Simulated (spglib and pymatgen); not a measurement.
Space group P3m1 (No. 156); a = b = 3.1827 Å, c = 34.7549 Å, α = β = 90.00°, γ = 120.00°

| atom | site | symmetry | x | y | z |
|---|---|---|---|---|---|
| Mo | 1a | 3m. | 0.0000 | 0.0000 | 0.0944 |
| Mo | 1b | 3m. | 0.3333 | 0.6667 | 0.2818 |
| Mo | 1b | 3m. | 0.3333 | 0.6667 | 0.6574 |
| W | 1a | 3m. | 0.0000 | 0.0000 | 0.4694 |
| S | 1a | 3m. | 0.0000 | 0.0000 | 0.3264 |
| S | 1a | 3m. | 0.0000 | 0.0000 | 0.7021 |
| S | 1b | 3m. | 0.3333 | 0.6667 | 0.0497 |
| S | 1b | 3m. | 0.3333 | 0.6667 | 0.4245 |
| S | 1b | 3m. | 0.3333 | 0.6667 | 0.1390 |
| S | 1b | 3m. | 0.3333 | 0.6667 | 0.5142 |
| S | 1a | 3m. | 0.0000 | 0.0000 | 0.2371 |
| S | 1a | 3m. | 0.0000 | 0.0000 | 0.6128 |

**Question.** List the strongest reflections for Fe Kα radiation (λ = 1.93735 Å).

**Answer.** Simulated powder pattern, Fe Kα, λ = 1.93735 Å (kinematic, ideal powder, no thermal factors, no anomalous dispersion; the 30 strongest lines at most, above 1 %, up to 2θ = 90°):

| 2θ (°) | I/Imax (%) | hkl |
|---|---|---|
| 3.19 | 100 | (0001) |
| 6.39 | 8.1 | (0002) |
| 9.59 | 1.9 | (0003) |
| 16.02 | 10 | (0005) |
| 19.25 | 2.8 | (0006) |
| 41.15 | 1.9 | (1 0 -1 0) |
| 42.35 | 1.5 | (1 0 -1 3)+(0 1 -1 3) |
| 44.43 | 1.4 | (1 0 -1 5)+(0 1 -1 5) |
| 49.19 | 5.0 | (1 0 -1 8)+(0 1 -1 8) |
| 60.63 | 2.8 | (0 1 -1 13)+(1 0 -1 13) |
| 63.35 | 1.2 | (1 0 -1 14)+(0 1 -1 14) |
| 74.99 | 1.3 | (1 1 -2 0) |
| 77.28 | 1.0 | (1 1 -2 5) |

Coordinates from mp-1027569 of the Materials Project (computed, not measured). Analysis: spglib and pymatgen, 0.01 Å.
